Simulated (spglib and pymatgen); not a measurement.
A powder of LiZn is cubic.

Simulated powder pattern, Ag Kα, λ = 0.560885 Å (kinematic, ideal powder, no thermal factors, no anomalous dispersion; the 18 strongest lines at most, above 1 %, up to 2θ = 30°):

```
2θ (°)  I/Imax (%)
------  ----------
9.19            88
15.03          100
17.65           47
21.32           18
23.26           20
26.19           36
27.81           14
```

**Question.** What lattice and cell parameters give these lines?

**Answer.** With 1/d² = (h² + k² + l²)/a², the values of sin²θ stand in the ratios 3 : 8 : 11 : 16 : 19 : 24 : 27. Centring F, a = 6.064 Å, b = 6.064 Å, c = 6.064 Å, α = 90.00°, β = 90.00°, γ = 90.00°. Lines: 9.19° (111), 15.03° (220), 17.65° (311), 21.32° (400), 23.26° (331), 26.19° (422), 27.81° (511)+(333). The structure behind the pattern has space group Fd-3m, origin choice 1 (No. 227); the lines alone need not fix it.

Coordinates from mp-1934 of the Materials Project (computed, not measured). Analysis: spglib and pymatgen, 0.01 Å.
